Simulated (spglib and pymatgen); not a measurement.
```yaml
crystal:
  lattice:
    - [5.74660, 0.00000, 0.00000]
    - [0.00000, 5.79004, 0.00000]
    - [-5.73577, 0.00000, 8.12984]
  atoms:
    - { symbol: Sr, position: [0.24470, 0.03220, 0.25070] }
    - { symbol: Sr, position: [0.75530, 0.96780, 0.74930] }
    - { symbol: Sr, position: [0.75530, 0.53220, 0.24930] }
    - { symbol: Sr, position: [0.24470, 0.46780, 0.75070] }
    - { symbol: Mn, position: [0.50000, 0.00000, 0.00000] }
    - { symbol: Mn, position: [0.50000, 0.50000, 0.50000] }
    - { symbol: W, position: [0.00000, 0.50000, 0.00000] }
    - { symbol: W, position: [0.00000, 0.00000, 0.50000] }
    - { symbol: O, position: [0.16110, 0.27020, 0.46200] }
    - { symbol: O, position: [0.83890, 0.72980, 0.53800] }
    - { symbol: O, position: [0.83890, 0.77020, 0.03800] }
    - { symbol: O, position: [0.16110, 0.22980, 0.96200] }
    - { symbol: O, position: [0.76500, 0.20180, 0.53440] }
    - { symbol: O, position: [0.23500, 0.79820, 0.46560] }
    - { symbol: O, position: [0.23500, 0.70180, 0.96560] }
    - { symbol: O, position: [0.76500, 0.29820, 0.03440] }
    - { symbol: O, position: [0.30450, 0.01710, 0.73550] }
    - { symbol: O, position: [0.69550, 0.98290, 0.26450] }
    - { symbol: O, position: [0.69550, 0.51710, 0.76450] }
    - { symbol: O, position: [0.30450, 0.48290, 0.23550] }
```

Question: Give the reciprocal lattice vectors (with 2π) and the volume of the Brillouin zone.

Answer: rows in 1/Å:
```
1.0934  0.0000  0.7714
0.0000  1.0852  0.0000
0.0000  0.0000  0.7729
```

Zone volume 0.9170 Å⁻³.

Question: How many irreducible k-points remain of a Γ-centred 9×8×6 mesh, with time reversal?

Answer: 140 of 432.

The structure is the DFT-relaxed one (GGA, GGA+U or r2SCAN) of Materials Project entry mp-19315. Analysis: spglib and pymatgen, 0.01 Å.
